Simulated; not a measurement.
# What MgSiTe3 (built on the sites of a database entry of CaSiO3) distorts into

Aim: this structure of MgSiTe3 (built on the sites of a database entry of CaSiO3) is to be tested for unstable modes, and one is followed downhill.

Method: DFT PBE, scalar-relativistic, plane waves, norm-conserving pseudopotentials.

Report form: the programs' logs are mostly left out.

The structure was built from a prototype and need not be the compound's stable phase.

### Step 1. Set-up

The structure is cubic, space group Pm-3m (No. 221). The conventional cell has a = 5.299 Å, b = 5.299 Å, c = 5.299 Å, α = 90.00°, β = 90.00°, γ = 90.00°. Nearest to Mg lie 12 Te at 3.75 Å. Si has 6 Te at 2.65 Å nearest. Te has 2 Si at 2.65 Å nearest. Farther neighbours and most contacts between anions are not listed.

### Step 2. Modes at Γ

The cell comes from relaxations at this level that are not shown. The zone centre is the only wavevector solved here; it holds the modes that light can see, as far as symmetry allows. No field response is asked, since the mesh shows no gap.

input.yaml reads:

```yaml
crystal:
  lattice:
    - [5.298914785, 0.0, 0.0]
    - [0.0, 5.298914785, 0.0]
    - [0.0, 0.0, 5.298914785]
  atoms:
    - { symbol: Mg, position: [0.5, 0.5, 0.5] }
    - { symbol: Si, position: [0.0, 0.0, 0.0] }
    - { symbol: Te, position: [0.0, 0.5, 0.0] }
    - { symbol: Te, position: [0.0, 0.0, 0.5] }
    - { symbol: Te, position: [0.5, 0.0, 0.0] }
kpoints:
  mp_grid: { grid: [8, 8, 8] }
hamiltonian:
  xc: pbe
  pseudopotentials: { kind: nc }
scf:
  occupations: { method: methfessel_paxton, width: 0.2 }
output:
  eigenvalues: true
phonons:
  method: dfpt
```

Started as:

```
dft run input.yaml --threads 4 --pin off --max-ram 14336MiB --backend cpu --events-out ev --progress --plain --runs-dir out
```

The job ended after 6.3 min (4 threads of Arm Neoverse V2, shared host; peak memory 8.7 GiB; 25 min of CPU time).

Numbers from this step:

```
volume per atom                                         : 29.76 Å³
gap on the k-mesh                                       : 0 eV
sum-rule residual before enforcement                    : 0.02093 eV/Å²
point group                                             : m-3m
highest optical mode at the zone centre (no LO-TO term) : 204.3 cm⁻¹
lowest optical zone-centre mode                         : -116.4 cm⁻¹
```

Patterns of degenerate modes are one choice out of their space. Modes at Γ, with each element's share of the kinetic energy (negative means imaginary):

```tsv
mode	frequency (cm⁻¹)	symmetry	Mg %	Si %	Te %
1	-116.4	T1u	88	1	11
2	-116.4	T1u	88	1	11
3	-116.4	T1u	88	1	11
4	-71.0	T2u	0	0	100
5	-71.0	T2u	0	0	100
6	-71.0	T2u	0	0	100
7	-44.1	T1u	6	35	60
8	-44.1	T1u	6	35	60
9	-44.1	T1u	6	35	60
10	0.0	acoustic	6	6	88
11	0.0	acoustic	6	6	88
12	0.0	acoustic	6	6	88
13	204.3	T1u	0	58	42
14	204.3	T1u	0	58	42
15	204.3	T1u	0	58	42
```

Displacements in mode 1 (-116.4 cm⁻¹), the largest set to 1:
```
Mg1  0.00  0.46  1.00
Si2  0.00  0.04  0.09
Te3  0.00  0.00 -0.11
Te4  0.00 -0.05  0.00
Te5  0.00 -0.05 -0.11
```

Displacements in mode 15 (204.3 cm⁻¹), the largest set to 1:
```
Mg1 -0.01  0.00  0.00
Si2  1.00  0.00  0.00
Te3  0.08  0.00  0.00
Te4  0.08  0.00  0.00
Te5 -0.38  0.00  0.00
```

Before it was imposed, the acoustic sum rule was missed by 0.021 eV/Å². Small misses are needed for a sound result but don't prove that mesh and cutoff are converged. The lowest optical mode is imaginary, 116.4i cm⁻¹, so the energy falls along it.

### Step 3. The mode frozen in, largest atomic shift 0 Å

The mode followed lies at Γ with frequency 116.4i cm⁻¹ and is 3-fold degenerate, the softest among the wavevectors solved. At small amplitude the distorted cell has space group no. 99 by a symmetry search on the positions. The undistorted cell that holds it gives the zero of energy on the same k mesh.

Edit input.yaml of step 2 so:

```diff
@@ -19,4 +19,4 @@
 output:
+  forces: true
+  stress: true
   eigenvalues: true
-phonons:
-  method: dfpt
```

Elapsed: 15 s, on 4 threads; peak memory 1.2 GiB.

This step gave:

| Property | Result |
| --- | --- |
| pressure | 2.66e-4 GPa |
| energy from the undistorted cell | 0 meV/atom |

The run ends at a pressure of 0.00 GPa.

### Step 4. The mode frozen in, largest atomic shift 0.6 Å

The atoms are moved along the unstable eigenvector, the largest shift by 0.6 Å, with the cell fixed.

input.yaml, the sections that differ from step 3:

```yaml
crystal:
  lattice:
    - [5.298914785, 0.0, 0.0]
    - [0.0, 5.298914785, 0.0]
    - [0.0, 0.0, 5.298914785]
  atoms:
    - { symbol: Mg, position: [0.5, 0.613230732, 0.5] }
    - { symbol: Si, position: [0.0, 0.0107148718, 0.0] }
    - { symbol: Te, position: [0.0, 0.5002684487, 0.0] }
    - { symbol: Te, position: [0.0, -0.012097391, 0.5] }
    - { symbol: Te, position: [0.5, -0.012097391, 0.0] }
# kpoints, hamiltonian, scf, output: as in step 3
```

Elapsed: 53 s, on 4 threads; peak memory 1.5 GiB; 3.5 min of CPU time.

This step gave:

```
pressure                         : 0.7669 GPa
energy from the undistorted cell : -46.81 meV/atom
```

The energy, extrapolated to zero smearing, is -46.81 meV/atom against the undistorted cell.

The run ends at a pressure of 0.77 GPa, with forces up to 0.65 eV/Å.

### Step 5. Energy along the mode, all amplitudes (two of the runs are shown above)

An imaginary frequency means negative curvature, so the energy should fall and then rise again as anharmonic terms take over.

This step gave:

| Quantity | Value |
| --- | --- |
| depth at the lowest point sampled | 46.81 meV/atom |
| largest atomic shift at that point | 0.6 Å |

Table of energy from the parent by largest atomic shift:

```tsv
largest atomic shift (Å)	energy from the parent (meV/atom)
0.000	0
0.040	-0.217
0.080	-0.868
0.140	-2.65
0.220	-6.51
0.320	-13.7
0.450	-26.7
0.600	-46.8
```

Displacement at unit largest shift by atom:

```tsv
atom	x (Å)	y (Å)	z (Å)	size
Mg1	0.00	1.00	0.00	1.00
Si2	0.00	0.10	0.00	0.10
Te3	0.00	0.00	0.00	0.00
Te4	0.00	-0.11	0.00	0.11
Te5	0.00	-0.11	0.00	0.11
```

The lowest of the steps tried is the last one, at 0.6 Å, 46.8 meV/atom below the parent; the bottom of the well need not coincide with a step.

### Step 6. Relaxing from the distorted cell

Starting from the lowest point found, all atoms and the cell are let go, so that strain and other modes of the same symmetry can join in.

Edit input.yaml of step 4 so:

```diff
@@ -22 +22,6 @@
   eigenvalues: true
+relax:
+  adjacent_minimum: "off"
+  f_tol: 0.002
+  max_steps: 120
+  cell: { stress_tol: 0.03 }
```

It took 28 min on 4 threads; peak memory 1.8 GiB.

Step by step (22 of 32):

```tsv
step	energy less that of the first step (eV)	largest force component (eV/Å)	pressure (GPa)	volume (Å³)
1	0.0000	0.6452	0.77	148.79
2	-0.2443	0.7594	-0.13	154.80
4	-0.6702	0.5180	0.22	162.33
5	-0.8038	0.4147	0.35	166.29
7	-0.9016	0.1580	-0.40	174.84
8	-0.9028	0.2439	0.52	170.72
10	-0.9130	0.0157	-0.09	172.40
11	-0.9132	0.0023	0.00	171.92
13*	-0.9353	0.0003	0.34	171.91
14	-0.9454	0.0287	0.15	173.88
16	-0.9503	0.0237	-0.05	175.63
17	-0.9590	0.0379	-0.26	175.23
19	-0.9213	0.4265	0.43	165.29
20	-0.9733	0.0383	0.03	169.78
22	-0.9741	0.0090	-0.01	170.00
23	-0.9741	0.0097	0.02	169.99
25	-0.9741	0.0003	0.00	170.19
26	-0.9741	0.0010	0.00	170.27
28	-0.9796	0.0732	0.05	168.97
29	-0.9801	0.0096	0.02	169.57
31	-0.9801	0.0014	0.00	169.70
32*	-0.9801	0.0015	0.00	169.70
```

Relaxation steps marked * repeat the geometry before them on a plane-wave basis chosen anew for their cell, so energy and pressure can jump there. Other such steps can lie between the rows shown. Relaxation step 19 was tried and not accepted.

Forces are held to the 8 operations that the run works with; a distortion that breaks them can't arise in this run.

```tsv
cell as run	before	after	change
a (Å)	5.299	5.080	-4.1 %
b (Å)	5.299	6.576	+24.1 %
c (Å)	5.299	5.080	-4.1 %
volume (Å³/atom)	29.76	33.94	+14.1 %
```

The atoms that moved most (Å, as changes of fractional coordinates times the final cell):

```tsv
atom	dx	dy	dz	length
Mg1	0.000	0.590	0.000	0.590
Si2	0.000	0.494	0.000	0.494
Te4	0.000	-0.417	0.000	0.417
Te5	0.000	-0.417	0.000	0.417
Te3	0.000	-0.250	0.000	0.250
```

This step gave:

* pressure: -1.33e-4 GPa
* volume per atom: 33.94 Å³

The distorted start has space group P4mm; the relaxation ends in P4mm.

### Step 7. The new phase in its own primitive cell

The relaxed structure is symmetrised, reduced to its primitive cell and relaxed tightly, as its phonons need.

input.yaml, the sections that differ from step 6:

```yaml
crystal:
  lattice:
    - [5.0800749846, 0.0, 0.0]
    - [0.0, 5.0800749846, 0.0]
    - [0.0, 0.0, 6.5757087296]
  atoms:
    - { symbol: Mg, position: [0.5, 0.5, 0.2970158855] }
    - { symbol: Si, position: [0.0, 0.0, 0.914231573] }
    - { symbol: Te, position: [0.0, 0.0, 0.5377200887] }
    - { symbol: Te, position: [0.0, 0.5, 0.0755065912] }
    - { symbol: Te, position: [0.5, 0.0, 0.0755065912] }
kpoints:
  mp_grid: { grid: [8, 8, 6] }
relax:
  adjacent_minimum: "off"
  f_tol: 0.001
  max_steps: 60
  cell: { stress_tol: 0.01 }
# hamiltonian, scf, output: as in step 6
```

Run time: 5.2 min. Hardware: 4 threads; peak memory 1.6 GiB.

Relaxation path:

```tsv
step	energy less that of the first step (eV)	largest force component (eV/Å)	pressure (GPa)	volume (Å³)
1	0.0000	0.0085	0.00	169.70
2	0.0000	0.0130	-0.01	169.89
3	0.0000	0.0024	0.00	169.75
4	0.0000	0.0046	0.01	169.77
5	0.0000	0.0058	0.00	169.83
6	0.0000	0.0003	0.00	169.89
7*	0.0000	0.0003	0.00	169.89
```

Relaxation steps marked * repeat the geometry before them on a plane-wave basis chosen anew for their cell, so energy and pressure can jump there. Relaxation step 2 was tried and not accepted.

The run keeps the 8 symmetry operations that it works with, so distortions that break them were not tested.

```tsv
conventional cell, symmetrised	before	after	change
a (Å)	5.080	5.086	+0.1 %
b (Å)	5.080	5.086	+0.1 %
c (Å)	6.576	6.566	-0.1 %
volume (Å³/atom)	33.94	33.98	+0.1 %
```

Numbers from this step:

| Quantity | Value |
| --- | --- |
| pressure | 8.45e-4 GPa |
| volume per atom | 33.98 Å³ |

The largest force component left is 0.33 meV/Å and the pressure is 0.001 GPa, within the tolerances set. The cell now holds 33.98 Å³/atom.

### Step 8. Modes of the new phase, k-mesh 8×8×6

A relaxed structure may still be a saddle point, so its zone-centre modes are computed. No field response is asked, since the mesh shows no gap.

input.yaml, the sections that differ from step 7:

```yaml
crystal:
  lattice:
    - [5.0864992537, 0.0, 0.0]
    - [0.0, 5.0864992537, 0.0]
    - [0.0, 0.0, 6.5664447713]
  atoms:
    - { symbol: Mg, position: [0.5, 0.5, 0.2957254951] }
    - { symbol: Si, position: [0.0, 0.0, 0.9148636082] }
    - { symbol: Te, position: [0.0, 0.0, 0.5378502316] }
    - { symbol: Te, position: [0.0, 0.5, 0.0757706974] }
    - { symbol: Te, position: [0.5, 0.0, 0.0757706974] }
output:
  eigenvalues: true
phonons:
  method: dfpt
# kpoints, hamiltonian, scf: as in step 7
# relax: removed
```

Elapsed: 14 min, on 4 threads; peak memory 8.1 GiB.

Numbers from this step:

```
sum-rule residual before enforcement                    : 0.01513 eV/Å²
point group                                             : 4mm
highest optical mode at the zone centre (no LO-TO term) : 349.6 cm⁻¹
lowest optical zone-centre mode                         : -49.58 cm⁻¹
```

Patterns of degenerate modes are one choice out of their space. The modes at Γ (shares of kinetic energy by element, %) (negative means imaginary):

```tsv
mode	frequency (cm⁻¹)	symmetry	Mg %	Si %	Te %
1	-49.6	E	16	0	84
2	-49.6	E	16	0	84
3	0.0	acoustic	6	6	88
4	0.0	acoustic	6	6	88
5	0.0	acoustic	6	6	88
6	67.1	B1	0	0	100
7	78.1	E	14	13	72
8	78.1	E	14	13	72
9	110.9	A1	2	4	94
10	148.9	A1	92	0	8
11	172.8	E	45	15	40
12	172.8	E	45	15	40
13	177.8	E	20	65	16
14	177.8	E	20	65	16
15	349.6	A1	1	90	10
```

Displacements in mode 1 (-49.6 cm⁻¹), the largest set to 1:
```
Mg1 -1.00 -0.19  0.00
Si2  0.10  0.02  0.00
Te3  0.84  0.16  0.00
Te4 -0.53 -0.03  0.00
Te5 -0.14 -0.10  0.00
```

Displacements in mode 15 (349.6 cm⁻¹), the largest set to 1:
```
Mg1  0.00  0.00 -0.10
Si2  0.00  0.00  1.00
Te3  0.00  0.00 -0.15
Te4  0.00  0.00 -0.03
Te5  0.00  0.00 -0.03
```

Before it was imposed, the acoustic sum rule was missed by 0.015 eV/Å². Small misses are needed for a sound result but don't prove that mesh and cutoff are converged. The lowest optical mode is imaginary, 49.6i cm⁻¹, so the energy falls along it.

### Step 9. Outcome

```
unstable mode of the parent                                                      : q = (0, 0, 0), 116i cm⁻¹
depth at the lowest point sampled                                                : 46.8 meV/atom
largest atomic shift at that point                                               : 0.6 Å
space group reached (within 0.01 Å)                                              : P4mm
energy gained over the parent (first relaxation, on the mesh of the frozen mode) : 243 meV/atom
volume per atom, phase reached                                                   : 34.0 Å³
lowest optical zone-centre mode, phase reached                                   : -49.6 cm⁻¹
highest optical mode at the zone centre (no LO-TO term), phase reached           : 350 cm⁻¹
```

**Reading.** Along this mode the structure falls into P4mm, 243 meV/atom below the parent. At the parent's cell the well is 46.81 meV/atom deep on the steps tried, with its lowest point at a shift of 0.6 Å. That is the last step tried, so the steps alone don't bracket the bottom of the well. Relaxing atoms and cell changes the gain by +196.52 meV/atom against the lowest step (energies at zero smearing). Most of the total comes from this relaxation. The new phase still has an imaginary mode at the zone centre of its cell, so it is a saddle point on the way to a lower structure. Of the 2 patterns followed to their end from this parent, this one reaches the lowest energy. Each path keeps the symmetry of its pattern, so a lower phase may lie along a pattern not tried. With no gap, or one that is small against the smearing, the frequencies hang on the k mesh and the smearing, most of all near Kohn anomalies. Spin-orbit coupling is left out, which can matter for the heavy elements here. The starting cell was built on a prototype and not taken from a measurement, so the phase need not exist.

[Logs are printed without paths, hosts, clocks, repeated set-up lines and the standing remarks that a program may print on its own settings, such as how far it seeks lower states.]

[Hosts, paths, dates, database ids (printed as entryN), source tags and the programs' standing remarks are cut or masked in the printed files.]
